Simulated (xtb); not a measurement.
Br4Ge, charge +1, doublet, at a GFN2-xTB geometry (a state made from the parent by changing its charge; the spin is typed, not shown lowest); GFN1-xTB (xtb).

Here is a job for xtb.
```
$ xtb mol.xyz --gfn 1 --chrg 1 --uhf 1 --opt --json

# file mol.xyz
5

Br     2.05900087    -0.88279490     0.83418803
Ge    -0.00000000     0.00000000     0.00000000
Br    -1.14545384    -1.68953444    -1.24422264
Br    -1.36527273     0.70423588     1.83160129
Br     0.45172569     1.86809346    -1.42156668
```

Question: Predict the main parts of the log of this xtb run.

Answer: 
```
   ID    Z sym.   atoms
    1   35 Br     1, 3-5
    2   32 Ge     2

           -------------------------------------------------
          |                Calculation Setup                |
           -------------------------------------------------

           -------------------------------------------------
          |                 G F N 1 - x T B                 |
           -------------------------------------------------

          ...................................................
          :                      SETUP                      :
          :.................................................:
          :  # basis functions                  50          :
          :  # atomic orbitals                  45          :
          :  # shells                           15          :
          :  # electrons                        31          :
          :  # halogen bonds                     0          :
          :  max. iterations                   250          :
          :  Hamiltonian                  GFN1-xTB          :
          :  restarted?                      false          :
          :  GBSA solvation                  false          :
          :  PC potential                    false          :
          :  electronic temp.          300.0000000     K    :
          :  accuracy                    1.0000000          :
          :  -> integral cutoff          0.2500000E+02      :
          :  -> integral neglect         0.1000000E-07      :
          :  -> SCF convergence          0.1000000E-05 Eh   :
          :  -> wf. convergence          0.2000000E-04 e    :
          :  Broyden damping             0.4000000          :
          :  net charge                          1          :
          :  unpaired electrons                  1          :
          ...................................................

 iter      E             dE          RMSdq      gap      omega  full diag
   1    -16.8457692 -0.168458E+02  0.618E+00    3.60       0.0  T
   2    -16.8522201 -0.645090E-02  0.323E+00    3.72       1.0  T
   3    -16.7260960  0.126124E+00  0.282E+00    3.44       1.0  T
   4    -16.8402325 -0.114137E+00  0.119E+00    3.63       1.0  T
   5    -16.8562832 -0.160507E-01  0.231E-01    3.75       1.0  T
   6    -16.8570615 -0.778323E-03  0.413E-02    3.73       1.1  T
   7    -16.8570776 -0.161092E-04  0.195E-02    3.73       2.3  T
   8    -16.8570821 -0.449809E-05  0.323E-03    3.73      13.9  T
   9    -16.8570821  0.189417E-08  0.325E-03    3.73      13.8  T
  10    -16.8570822 -0.971761E-07  0.678E-04    3.73      66.0  T
  11    -16.8570822 -0.322699E-08  0.272E-05    3.73    1646.5  T
  12    -16.8570822 -0.758504E-11  0.105E-05    3.73    4246.1  T

   *** convergence criteria satisfied after 12 iterations ***

         :::::::::::::::::::::::::::::::::::::::::::::::::::::
         ::                     SUMMARY                     ::
         :::::::::::::::::::::::::::::::::::::::::::::::::::::
         :: total energy             -16.841610567147 Eh    ::
         :: gradient norm              0.040541120412 Eh/a0 ::
         :: HOMO-LUMO gap              3.730330946185 eV    ::
         ::.................................................::
         :: SCC energy               -16.857082240803 Eh    ::
         :: -> electrostatic           0.100744705719 Eh    ::
         :: repulsion energy           0.019123552611 Eh    ::
         :: dispersion energy         -0.003651878955 Eh    ::
         :: halogen bond corr.         0.000000000000 Eh    ::
         :: add. restraining           0.000000000000 Eh    ::
         :: total charge               1.000000000000 e     ::
         :::::::::::::::::::::::::::::::::::::::::::::::::::::

      -----------------------------------------------------------
     |                   =====================                   |
     |                        A N C O P T                        |
     |                   =====================                   |
     |               Approximate Normal Coordinate               |
     |                Rational Function Optimizer                |
      -----------------------------------------------------------
      -----------------------------------------------------------
     |                   =====================                   |
     |                        A N C O P T                        |
     |                   =====================                   |
     |               Approximate Normal Coordinate               |
     |                Rational Function Optimizer                |
      -----------------------------------------------------------

          ...................................................
          :                      SETUP                      :
          :.................................................:
          :   optimization level            normal          :
          :   max. optcycles                   200          :
          :   ANC micro-cycles                  20          :
          :   degrees of freedom                 9          :
          :.................................................:
          :   RF solver                   davidson          :
          :   write xtbopt.log                true          :
          :   linear?                        false          :
          :   energy convergence         0.5000000E-05 Eh   :
          :   grad. convergence          0.1000000E-02 Eh/α :
          :   maxmium RF displ.          1.0000000          :
          :   Hlow (freq-cutoff)         0.1000000E-01      :
          :   Hmax (freq-cutoff)         5.0000000          :
          :   S6 in model hess.         20.0000000          :
          ...................................................

generating ANC from exact Hessian ...
Using Lindh-Hessian (1995)
 Shifting diagonal of input Hessian by    9.3101252047134431E-003
 Lowest  eigenvalues of input Hessian
[...]
 * total energy  :   -16.8416106 Eh     change       -0.1254108E-11 Eh
 * total energy  :   -16.8403179 Eh     change        0.1292683E-02 Eh
 * total energy  :   -16.8479585 Eh     change       -0.7640567E-02 Eh
 * total energy  :   -16.8480366 Eh     change       -0.7812026E-04 Eh
 * total energy  :   -16.8480390 Eh     change       -0.2429656E-05 Eh
   *** GEOMETRY OPTIMIZATION CONVERGED AFTER 5 ITERATIONS ***
[...]
          :  PC potential                    false          :
          :  electronic temp.          300.0000000     K    :
          :  accuracy                    1.0000000          :
          :  -> integral cutoff          0.2500000E+02      :
          :  -> integral neglect         0.1000000E-07      :
          :  -> SCF convergence          0.1000000E-05 Eh   :
          :  -> wf. convergence          0.2000000E-04 e    :
          :  Broyden damping             0.4000000          :
          :  net charge                          1          :
          :  unpaired electrons                  1          :
          ...................................................

 iter      E             dE          RMSdq      gap      omega  full diag
   1    -16.8781762 -0.168782E+02  0.466E-07    4.36       0.0  T
   2    -16.8781762  0.554223E-12  0.682E-06    4.36    6553.2  T
   3    -16.8781762 -0.600409E-12  0.489E-07    4.36   91416.0  T

   *** convergence criteria satisfied after 3 iterations ***

         :::::::::::::::::::::::::::::::::::::::::::::::::::::
         ::                     SUMMARY                     ::
         :::::::::::::::::::::::::::::::::::::::::::::::::::::
         :: total energy             -16.848039001270 Eh    ::
         :: gradient norm              0.000585558426 Eh/a0 ::
         :: HOMO-LUMO gap              4.360322465948 eV    ::
         ::.................................................::
         :: SCC energy               -16.878176171240 Eh    ::
         :: -> electrostatic           0.102604185220 Eh    ::
         :: repulsion energy           0.033838698081 Eh    ::
         :: dispersion energy         -0.003701528111 Eh    ::
         :: halogen bond corr.         0.000000000000 Eh    ::
         :: add. restraining           0.000000000000 Eh    ::
         :: total charge               1.000000000000 e     ::
         :::::::::::::::::::::::::::::::::::::::::::::::::::::

           -------------------------------------------------
          |                Property Printout                |
           -------------------------------------------------

    * Orbital Energies and Occupations

         #    Occupation            Energy/Eh            Energy/eV
      -------------------------------------------------------------
         1        2.0000           -0.9545265             -25.9740
       ...           ...                  ...                  ...
         4        2.0000           -0.9510607             -25.8797
         5        2.0000           -0.8117537             -22.0889
         6        2.0000           -0.7105971             -19.3363
         7        2.0000           -0.7105971             -19.3363
         8        2.0000           -0.7105970             -19.3363
         9        2.0000           -0.6960001             -18.9391
        10        2.0000           -0.6960001             -18.9391
        11        1.9724           -0.6759312             -18.3930
        12        1.9724           -0.6759312             -18.3930
        13        1.9724           -0.6759311             -18.3930
        14        1.6942           -0.6733256             -18.3221
        15        1.6942           -0.6733256             -18.3221
        16        1.6942           -0.6733256             -18.3221 (HOMO)
        17                         -0.5130867             -13.9618 (LUMO)
        18                         -0.4114356             -11.1957
        19                         -0.4114354             -11.1957
        20                         -0.4114354             -11.1957
        21                         -0.3515746              -9.5668
        22                         -0.3515746              -9.5668
        23                         -0.3459299              -9.4132
        24                         -0.3459299              -9.4132
        25                         -0.3459298              -9.4132
        26                         -0.3271568              -8.9024
        27                         -0.3271568              -8.9024
       ...                                ...                  ...
        45                          0.1120930               3.0502
      -------------------------------------------------------------
                  HL-Gap            0.1602389 Eh            4.3603 eV
             Fermi-level           -0.6328763 Eh          -17.2214 eV

  Mulliken/CM5 charges         n(s)   n(p)   n(d)
     1Br    0.09797  0.12615   1.963  4.954 -0.015
     2Ge    0.60813  0.49541   1.246  1.244  0.901
     3Br    0.09797  0.12615   1.963  4.954 -0.015
     4Br    0.09797  0.12615   1.963  4.954 -0.015
     5Br    0.09797  0.12615   1.963  4.954 -0.015

Wiberg/Mayer (AO) data.
largest (>0.10) Wiberg bond orders for each atom

 ---------------------------------------------------------------------------
     #   Z sym  total        # sym  WBO       # sym  WBO       # sym  WBO
 ---------------------------------------------------------------------------
     1  35 Br   1.320 --     2 Ge   1.116
     2  32 Ge   4.462 --     4 Br   1.116     5 Br   1.116     1 Br   1.116
                             3 Br   1.116
     3  35 Br   1.320 --     2 Ge   1.116
     4  35 Br   1.320 --     2 Ge   1.116
     5  35 Br   1.320 --     2 Ge   1.116
 ---------------------------------------------------------------------------

Topologies differ in total number of bonds
Writing topology from bond orders to xtbtopo.mol

 dipole moment from electron density (au)
     X       Y       Z
   0.0000  -0.0000  -0.0000  total (Debye):    0.000

optimized geometry written to: xtbopt.xyz

           -------------------------------------------------
          | TOTAL ENERGY              -16.848039001270 Eh   |
          | GRADIENT NORM               0.000585558426 Eh/α |
          | HOMO-LUMO GAP               4.360322465948 eV   |
           -------------------------------------------------

normal termination of xtb
```
